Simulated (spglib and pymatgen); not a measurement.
Space group Fm-3m (No. 225); a = 8.029 Å, b = 8.029 Å, c = 8.029 Å, α = 90.00°, β = 90.00°, γ = 90.00°

```json
[
 {"atom": "Sr", "site": "8c", "symmetry": "-43m", "x": "0.2500", "y": "0.2500", "z": "0.2500"},
 {"atom": "Mg", "site": "4b", "symmetry": "m-3m", "x": "0.5000", "y": "0.5000", "z": "0.5000"},
 {"atom": "W", "site": "4a", "symmetry": "m-3m", "x": "0.0000", "y": "0.0000", "z": "0.0000"},
 {"atom": "O", "site": "24e", "symmetry": "4m.m", "x": "0.0000", "y": "0.0000", "z": "0.2427"}
]
```

Task: Treat the ions as point charges Sr +2, Mg +2, W +6, O -2: what are the Madelung potentials and the lattice sum per formula unit?

Result: Ewald energy -388.19 eV per Sr2MgWO6 (-37454 kJ/mol). Potentials: Sr (8c) -19.31 V, Mg (4b) -29.98 V, W (4a) -58.97 V, O (24e) 23.78 V (zero of potential: the cell average). This is the point-charge term alone, without repulsion, polarisation or covalency.

Coordinates from mp-18848 of the Materials Project (computed, not measured). Worked out with spglib and pymatgen to 0.01 Å.
